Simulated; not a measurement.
## How many bands does the GW gap of WSO (2H monolayer (Janus)) need?

How do accuracy and time trade against each other in G0W0 on WSO (2H monolayer (Janus))?

Calculated with an electronic-structure code; G0W0 on PBE, plane waves, PAW; PAW set soft_1.

Most raw output is cut from this account.

## Step 1: The starting structure

The cell holds 3 atoms: 1 W, 1 O and 1 S. Cell: a = 3.005 Å, b = 3.005 Å, c = 28.800 Å, α = 90.0°, β = 90.0°, γ = 120.0°. Vacuum lies along c.

The structure was relaxed with PBE. The runs that relaxed it are not among those shown. Spin-orbit coupling is left out unless a step names it. The Coulomb interaction is cut off across the vacuum.

## Step 2: 71 empty bands, screening to 27 eV

Now the one-shot GW correction: screening in the RPA, then the self-energy of the levels asked for. This step takes PAW set soft_1 files.

File input.yaml:

```yaml
crystal:
  lattice:
    - [3.0054232082, 0.0, 0.0]
    - [-1.5027116041, 2.6027728474, 0.0]
    - [0.0, 0.0, 28.8]
  atoms:
    - { symbol: W, position: [0.3333333333, 0.6666666667, 0.5081420806] }
    - { symbol: O, position: [0.6666666667, 0.3333333333, 0.5486219072] }
    - { symbol: S, position: [0.6666666667, 0.3333333333, 0.4513780928] }
  periodic: [true, true, false]
kpoints:
  mp_grid: { grid: [6, 6, 1] }
hamiltonian:
  xc: pbe
  pseudopotentials: { kind: paw, paw: { folder: soft_1 } }
scf:
  occupations: { method: fixed }
gw:
  n_empty_bands: 71
  ecut_chi: 27.0
  qp_bands: [v2, c2]
  qp_kpoints: band_edges
  screening: { model: contour_deformation }
```

The run is started by

```console
$ dft run input.yaml --threads 4 --pin off --max-ram 17510MiB --backend cpu --events-out ev --progress --plain --runs-dir out
```

Elapsed: 6.7 s, on 4 threads of Intel Xeon 6975P-C (Granite Rapids), shared host; peak memory 0.72 GiB; 23 s of CPU time.

This step gave:

```yaml
bands_summed: 84
plane_waves_in_the_screening_matrix: 91
q_points_in_the_mesh: 36
g0w0_gap_on_the_mesh: 2.633 eV
k_of_the_valence_top: 0, 0, 0
k_of_the_conduction_bottom: 0.3333, 0.3333, 0
starting_gap_on_the_mesh: 1.553 eV
z_at_the_valence_top: 0.7504
z_at_the_conduction_bottom: 0.7532
least_direct_g0w0_gap_on_the_computed_points: 3.456 eV
```

The gap on the mesh goes from 1.55 eV to 2.63 eV, a correction of +1.08 eV. Between the two edge states, bare exchange in place of the xc potential would open the gap by 5.83 eV, and correlation takes back 4.75 eV.

## Step 3: 202 empty bands, screening to 54 eV

Another rung: the empty bands reach about as high as the screening cutoff, so the two stay in balance.

Changes to input.yaml since step 2:

```diff
@@ -18,4 +18,4 @@
 gw:
-  n_empty_bands: 71
-  ecut_chi: 27.0
+  n_empty_bands: 202
+  ecut_chi: 54.0
   qp_bands: [v2, c2]
```

It took 19 s on 4 threads; peak memory 1.5 GiB.

Numbers from this step:

| Property | Result |
| --- | --- |
| bands summed | 215 |
| plane waves in the screening matrix | 197 |
| q-points in the mesh | 36 |
| G0W0 gap on the mesh | 2.436 eV |
| k of the valence top | 0, 0, 0 |
| k of the conduction bottom | 0.3333, 0.3333, 0 |
| starting gap on the mesh | 1.553 eV |
| Z at the valence top | 0.7402 |
| Z at the conduction bottom | 0.7453 |
| least direct G0W0 gap on the computed points | 3.375 eV |

Against the run with 6×6×1 mesh, 71 empty bands, screening to 27 eV, PAW set soft_1 files, the gap moves by −0.20 eV.

## Step 4: 436 empty bands, screening to 90 eV

Changes to input.yaml since step 3:

```diff
@@ -17,5 +17,6 @@
   occupations: { method: fixed }
+  convergence: { dr2_threshold: 1.0e-10 }
 gw:
-  n_empty_bands: 202
-  ecut_chi: 54.0
+  n_empty_bands: 436
+  ecut_chi: 90.0
   qp_bands: [v2, c2]
```

Elapsed: 93 s, on 4 threads; peak memory 3.5 GiB; 5.4 min of CPU time.

Numbers from this step:

```
bands summed                                 : 449
plane waves in the screening matrix          : 447
G0W0 gap on the mesh                         : 2.393 eV
k of the valence top                         : 0, 0, 0
k of the conduction bottom                   : 0.3333, 0.3333, 0
starting gap on the mesh                     : 1.553 eV
least direct G0W0 gap on the computed points : 3.358 eV
```

Against the run with 6×6×1 mesh, 202 empty bands, screening to 54 eV, PAW set soft_1 files, the gap moves by −0.04 eV.

## Step 5: 802 empty bands, screening to 135 eV

Changes to input.yaml since step 4:

```diff
@@ -17,6 +17,5 @@
   occupations: { method: fixed }
-  convergence: { dr2_threshold: 1.0e-10 }
 gw:
-  n_empty_bands: 436
-  ecut_chi: 90.0
+  n_empty_bands: 802
+  ecut_chi: 135.0
   qp_bands: [v2, c2]
```

It took 5.3 min on 4 threads; peak memory 7.7 GiB.

This step gave:

```yaml
bands_summed: 815
plane_waves_in_the_screening_matrix: 769
g0w0_gap_on_the_mesh: 2.406 eV
k_of_the_valence_top: 0, 0, 0
k_of_the_conduction_bottom: 0.3333, 0.3333, 0
starting_gap_on_the_mesh: 1.553 eV
least_direct_g0w0_gap_on_the_computed_points: 3.364 eV
```

Against the run with 6×6×1 mesh, 436 empty bands, screening to 90 eV, PAW set soft_1 files, the gap moves by +0.013 eV.

## Step 6: Changing the k mesh: 3×3×1 mesh, 202 empty bands, screening to 54 eV, PAW set soft_1 files

A second mesh at equal bands and cutoff isolates the sampling error. Bands and cutoff differ from the step before, so it is read against an earlier run that matches them.

Changes to input.yaml since step 5:

```diff
@@ -11,3 +11,3 @@
 kpoints:
-  mp_grid: { grid: [6, 6, 1] }
+  mp_grid: { grid: [3, 3, 1] }
 hamiltonian:
@@ -18,4 +18,4 @@
 gw:
-  n_empty_bands: 802
-  ecut_chi: 135.0
+  n_empty_bands: 202
+  ecut_chi: 54.0
   qp_bands: [v2, c2]
```

It took 5.2 s on 4 threads; peak memory 1.2 GiB.

This step gave:

| Property | Result |
| --- | --- |
| bands summed | 215 |
| plane waves in the screening matrix | 197 |
| G0W0 gap on the mesh | 2.293 eV |
| k of the valence top | 0, 0, 0 |
| k of the conduction bottom | 0.3333, 0.3333, 0 |
| starting gap on the mesh | 1.564 eV |
| least direct G0W0 gap on the computed points | 3.215 eV |

Against the run with 6×6×1 mesh, 202 empty bands, screening to 54 eV, PAW set soft_1 files, the gap moves by −0.14 eV.

## Step 7: Changing the k mesh: 9×9×1 mesh, 202 empty bands, screening to 54 eV, PAW set soft_1 files

Changes to input.yaml since step 6:

```diff
@@ -11,3 +11,3 @@
 kpoints:
-  mp_grid: { grid: [3, 3, 1] }
+  mp_grid: { grid: [9, 9, 1] }
 hamiltonian:
```

Wall time 59 s (4 threads); peak memory 1.5 GiB.

This step gave:

```yaml
bands_summed: 215
plane_waves_in_the_screening_matrix: 197
g0w0_gap_on_the_mesh: 2.438 eV
k_of_the_valence_top: 0, 0, 0
k_of_the_conduction_bottom: 0.3333, 0.3333, 0
starting_gap_on_the_mesh: 1.553 eV
least_direct_g0w0_gap_on_the_computed_points: 3.363 eV
```

Against the run with 3×3×1 mesh, 202 empty bands, screening to 54 eV, PAW set soft_1 files, the gap moves by +0.14 eV.

## Step 8: Side by side

Times are wall times on 4 threads of Intel Xeon 6975P-C (Granite Rapids), shared host, good to a factor of about two.

| mesh | files | frequency | bands summed | cutoff (eV) | start (eV) | G0W0 (eV) | time | host memory (GiB) |
| --- | --- | --- | --- | --- | --- | --- | --- | --- |
| 6×6×1 | PAW set soft_1 | contour deformation | 84 | 27 | 1.553 | 2.633 | 6.7 s | 0.72 |
| 6×6×1 | PAW set soft_1 | contour deformation | 215 | 54 | 1.553 | 2.436 | 19 s | 1.5 |
| 6×6×1 | PAW set soft_1 | contour deformation | 449 | 90 | 1.553 | 2.393 | 93 s | 3.5 |
| 6×6×1 | PAW set soft_1 | contour deformation | 815 | 135 | 1.553 | 2.406 | 5.3 min | 7.7 |
| 3×3×1 | PAW set soft_1 | contour deformation | 215 | 54 | 1.564 | 2.293 | 5.2 s | 1.2 |
| 9×9×1 | PAW set soft_1 | contour deformation | 215 | 54 | 1.553 | 2.438 | 59 s | 1.5 |

How the two edges are built up, in eV (the quasiparticle level is the starting level plus Σx plus Σc less Vxc):

| run | edge | start | Σx | Σc | Vxc | Z | QP |
| --- | --- | --- | --- | --- | --- | --- | --- |
| 84 bands | valence top | -5.61 | -20.78 | 1.67 | -19.30 | 0.75 | -5.42 |
| 84 bands | conduction bottom | -4.06 | -16.30 | -3.07 | -20.64 | 0.75 | -2.79 |
| 215 bands | valence top | -5.61 | -20.78 | 1.48 | -19.30 | 0.74 | -5.61 |
| 215 bands | conduction bottom | -4.06 | -16.30 | -3.46 | -20.64 | 0.75 | -3.18 |
| 449 bands | valence top | -5.61 | -20.78 | 1.28 | -19.30 | 0.73 | -5.82 |
| 449 bands | conduction bottom | -4.06 | -16.30 | -3.71 | -20.64 | 0.74 | -3.42 |
| 815 bands | valence top | -5.61 | -20.78 | 1.11 | -19.30 | 0.73 | -5.98 |
| 815 bands | conduction bottom | -4.06 | -16.30 | -3.87 | -20.64 | 0.74 | -3.58 |

## Step 9: Summary of results

| Item | Value |
| --- | --- |
| 84 bands, 27 eV | 2.633 eV |
| 215 bands, 54 eV | 2.436 eV |
| 449 bands, 90 eV | 2.393 eV |
| 815 bands, 135 eV | 2.406 eV |
| mesh and start | 6×6×1, PBE |

**Reading.** From 84 to 815 bands the gap moves by −0.23 eV while the time grows 48-fold. Σc changes by −0.56 eV at the valence top and −0.79 eV at the conduction bottom, so the levels themselves move more than the gap between them. The gap turns back along the series, so no limit is drawn from it. On the 3×3×1 mesh in place of 6×6×1 the gap differs by −0.14 eV, of which +0.01 eV is already in the start. On the 9×9×1 mesh in place of 6×6×1 the gap differs by +0.002 eV, of which −0.001 eV is already in the start. The mesh in the plane is coarse for a sheet; gap and any exciton binding can still move on denser ones. The many-body steps are scalar-relativistic: spin-orbit coupling is not in them.

[Paths, hosts, dates, memory and timing lines, banners, echoed tables and standing remarks are left out of the program output.]

[Logs are printed without paths, hosts, clocks, repeated set-up lines and the standing remarks that a program may print on its own settings, such as how far it seeks lower states.]

[Runs of the session that timed out or met a known fault of the program may be left out.]

[Cells called generated may have been cut or substituted from an entry of the Crystallography Open Database or the Materials Project.]

[Hosts, paths, dates, database ids (printed as entryN), source tags and the programs' standing remarks are cut or masked in the printed files.]
